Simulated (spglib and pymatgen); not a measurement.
Given:

```
Ca2InPt2
1.0
    5.05382    -2.85203     0.00000
    5.05382     2.85203     0.00000
   -2.05983     0.00000     7.88218
Ca In Pt
4 2 4
Direct
  0.20341   0.49925   0.85103
  0.79659   0.50075   0.14897
  0.50075   0.79659   0.64897
  0.49925   0.20341   0.35103
  0.84809   0.15191   0.75000
  0.15191   0.84809   0.25000
  0.00251   0.72415   0.49696
  0.99749   0.27585   0.50304
  0.27585   0.99749   0.00304
  0.72415   0.00251   0.99696
```

Q: Find the space group, the conventional cell and the occupied Wyckoff positions.

A: Monoclinic, point group 2/m, Pearson symbol mS20; the primitive cell holds 10 atoms. Sites, in one of the equivalent choices of origin:

Space group C2/c (No. 15); a = 10.108 Å, b = 5.704 Å, c = 8.147 Å, α = 90.00°, β = 104.65°, γ = 90.00°

```tsv
atom	site	symmetry	x	y	z
Ca	8f	1	0.3513	0.1479	0.3510
In	4e	2	0.0000	0.1519	0.2500
Pt	8f	1	0.1367	0.1392	0.0030
```

Structure: Materials Project mp-21885, relaxed with DFT. (spglib and pymatgen; tolerance 0.01 Å.)
